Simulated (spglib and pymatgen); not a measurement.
An unreduced description of a crystal follows.

```xyz
6
Lattice="3.6314 3.6314 0.0000 3.6314 0.0000 -6.9431 -3.6314 3.6314 6.9431" Properties=species:S:1:pos:R:3 pbc="T T T"
C      1.0215     3.1068     1.2108
C     -0.7942     4.9225     4.6824
Co     1.0215     4.9225     1.2108
Co     4.6529     4.9225    -2.2608
Tb     2.8372     3.1068    -0.5250
Tb    -0.7942     3.1068     2.9466
```

Question: Determine the space group and list the independent atoms.

Answer: Tetragonal, point group 4/mmm, Pearson symbol tP6; the primitive cell holds 6 atoms. Sites, in one of the equivalent choices of origin:

Space group P4₂/mmc (No. 131); a = b = 3.631 Å, c = 6.943 Å, α = β = γ = 90.00°

```tsv
atom	site	symmetry	x	y	z
Tb	2e	-4m2	0.0000	0.0000	0.2500
Co	2b	mmm.	0.5000	0.5000	0.5000
C	2c	mmm.	0.0000	0.5000	0.0000
```

Coordinates from mp-22158 of the Materials Project (computed, not measured). By spglib and pymatgen, symprec 0.01 Å.
